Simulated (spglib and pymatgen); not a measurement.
Space group P2₁/c (No. 14); a = 10.846 Å, b = 6.657 Å, c = 14.508 Å, α = γ = 90.00°, β = 108.03°

```csv
atom,site,symmetry,x,y,z
Nb,4e,1,0.7810,0.0202,0.1863
I,4e,1,0.0011,0.7258,0.3324
I,4e,1,0.1883,0.7180,0.1454
I,4e,1,0.6068,0.2576,0.0719
I,4e,1,0.3821,0.2561,0.2686
I,4e,1,0.1912,0.2672,0.4529
```

Problem. Generate every atomic position in the conventional cell.

Solution. 24 atoms, in fractional coordinates:

```tsv
atom	x	y	z
Nb	0.2190	0.5202	0.3137
Nb	0.2190	0.9798	0.8137
Nb	0.7810	0.0202	0.1863
Nb	0.7810	0.4798	0.6863
I	0.0011	0.7258	0.3324
I	0.0011	0.7742	0.8324
I	0.9989	0.2258	0.1676
I	0.9989	0.2742	0.6676
I	0.1883	0.7180	0.1454
I	0.1883	0.7820	0.6454
I	0.8117	0.2180	0.3546
I	0.8117	0.2820	0.8546
I	0.3932	0.7424	0.9281
I	0.3932	0.7576	0.4281
I	0.6068	0.2424	0.5719
I	0.6068	0.2576	0.0719
I	0.3821	0.2439	0.7686
I	0.3821	0.2561	0.2686
I	0.6179	0.7439	0.7314
I	0.6179	0.7561	0.2314
I	0.1912	0.2328	0.9529
I	0.1912	0.2672	0.4529
I	0.8088	0.7328	0.5471
I	0.8088	0.7672	0.0471
```

Coordinates from mp-31487 of the Materials Project (computed, not measured). Analysis: spglib and pymatgen, 0.01 Å.
